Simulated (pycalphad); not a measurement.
**Freezing of Cu-Mg alloys with rising Mg**

Computed with pycalphad from the COST 507 light-alloy database (1999), at 1 atm. The database dates from 1999; later assessments differ in places, in temperatures and in the compounds included. Phase fractions are per mole of atoms.

Scheil-Gulliver runs (no diffusion in the solid, steps of 2 K) beside full equilibrium.

```
alloy              liquidus (K)  Scheil, half solid (K)  Scheil, 80 % solid (K)  Scheil, invariant end (K)  liquid left at that end  equilibrium solidus (K)
-----------------  ------------  ----------------------  ----------------------  -------------------------  -----------------------  -----------------------
Cu-2.569Mg (wt.%)          1271                    1181    at the invariant end                        999                     0.23                     1012
Cu-3.474Mg (wt.%)          1235                    1113    at the invariant end                        999                     0.32                      999
Cu-5.361Mg (wt.%)          1157    at the invariant end    at the invariant end                        999                     0.52                      999
```
